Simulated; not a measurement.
Worked example: self-consistent single point of Na₂S (I4mm, 3 atoms in the cell) in the unnamed code.

Method: PBE (plane waves, PAW; the unnamed code).

The change in words: lattice scaled by 0.98; basis.ecutwfc: 420 eV → 190 eV. Reference geometry:
```
Na2S
1.0
    0.00000     3.26019     3.26019
    3.26019     0.00000     3.26019
    3.26019     3.26019     0.00000
Na S
2 1
Direct
  0.25000   0.25000   0.25000
  0.75000   0.75000   0.75000
  0.00767   0.00767   0.99233
```

Reference input (self-consistent single point, DFT, PBE, plane waves, default PAW files): basis.ecutwfc = 420 eV; kpoints.mp_grid.grid = 7 7 7; hamiltonian.xc = pbe; hamiltonian.pseudopotentials = {kind: paw} (the program's default PAW files); scf.occupations.method = fermi_dirac; scf.occupations.width = 0.02 eV. This run's input differs from it in these lines:

Input for the unnamed code:
```diff
@@ -3,5 +3,5 @@
   lattice:
-    - [0.000000, 3.260190, 3.260190]
-    - [3.260190, 0.000000, 3.260190]
-    - [3.260190, 3.260190, 0.000000]
+    - [0.000000, 3.194986, 3.194986]
+    - [3.194986, 0.000000, 3.194986]
+    - [3.194986, 3.194986, 0.000000]
   atoms:
@@ -11,3 +11,3 @@
 basis:
-  ecutwfc: 420.0 eV
+  ecutwfc: 190.0 eV
 kpoints:
```

Output (repeated stretches shortened):

```
SCF iter   1: F=—  HF=-3869.816090 eV  |F-HF|=—  |Δ(HF+E_count)|=         —  Δρ=5.31e-2  dr2=5.28e-1  ethr=1.77e-3  ⟨swp⟩=5.1  Hψ=2802  notcnv=0
all-band conjugate gradients solve this SCF's bands
preconditioner: auto → none
SCF iter   2: F=—  HF=-3869.270009 eV  |F-HF|=—  |Δ(HF+E_count)|=   5.46e-1  Δρ=1.30e-2  dr2=2.19e-2  ethr=1.77e-3  ⟨swp⟩=2.0  Hψ=1600  notcnv=0
SCF iter   3: F=—  HF=-3869.254712 eV  |F-HF|=—  |Δ(HF+E_count)|=   1.53e-2  Δρ=3.21e-3  dr2=2.24e-3  ethr=9.11e-5  ⟨swp⟩=2.0  Hψ=1280  notcnv=0
SCF iter   4: F=—  HF=-3869.255092 eV  |F-HF|=—  |Δ(HF+E_count)|=   3.80e-4  Δρ=8.02e-4  dr2=7.61e-4  ethr=9.35e-6  ⟨swp⟩=2.0  Hψ=960  notcnv=0
SCF iter   5: F=—  HF=-3869.254851 eV  |F-HF|=—  |Δ(HF+E_count)|=   2.41e-4  Δρ=8.56e-5  dr2=2.94e-6  ethr=3.17e-6  ⟨swp⟩=2.0  Hψ=800  notcnv=0
SCF iter   6: F=—  HF=-3869.252706 eV  |F-HF|=—  |Δ(HF+E_count)|=   2.15e-3  Δρ=2.15e-5  dr2=5.60e-7  ethr=1.22e-8  ⟨swp⟩=2.0  Hψ=1120  notcnv=0
SCF iter   7: F=-3869.252706 eV  HF=-3869.252706 eV  |F-HF|=4.59e-9  |Δ(HF+E_count)|=   6.44e-8  Δρ=4.14e-6  dr2=1.27e-8  ethr=4.17e-10  ⟨swp⟩=2.0  Hψ=2080  notcnv=0
SCF 1 converged in 7 iterations: F = -3869.252706 eV  dr2 = 1.27e-8
Free energy (F): -3869.252706 eV
Internal energy: -3869.252706 eV  (E = F + TS)
E sigma→0 (E₀):  -3869.252706 eV
Fermi energy:    3.840969 eV
--- Forces (eV/Å), atoms counted from 1 ---
  atom   1  Na     0.00000000    -0.00000000     0.08662078
  atom   2  Na     0.00000000     0.00000000     0.08662078
  atom   3  S     -0.00000000     0.00000000    -0.17314814
--- Stress (GPa, compression-positive) ---
        2.978803       0.000000       0.000000
        0.000000       2.978803       0.000000
        0.000000       0.000000       2.933054
  P = ⅓ Tr σ = 2.9636 GPa (29.636 kbar)
  The stress holds the Pulay correction. Without it, at fixed plane waves, as pw.x and ABINIT print it: P = -98.1592 GPa
```

The run converged in 7 iterations. Against the reference run the free energy goes up by 2.96 eV/atom, the pressure goes from 0.67 to 2.96 GPa, the largest force goes from 0.147 to 0.173 eV/Å and the gap on the mesh goes from 2.518 to 2.706 eV.

The starting cell has typed, rounded lattice constants, without a prior relaxation at this level. Its lattice was rescaled by up to half a per cent. One atom was moved a little off its site on purpose. For this run, on top of that: lattice scaled by 0.98. The unnamed code's pressure includes its estimate of the finite-basis (Pulay) stress. Without the estimate this run gives -98.16 GPa. The cutoff lies below the one recommended for these files.
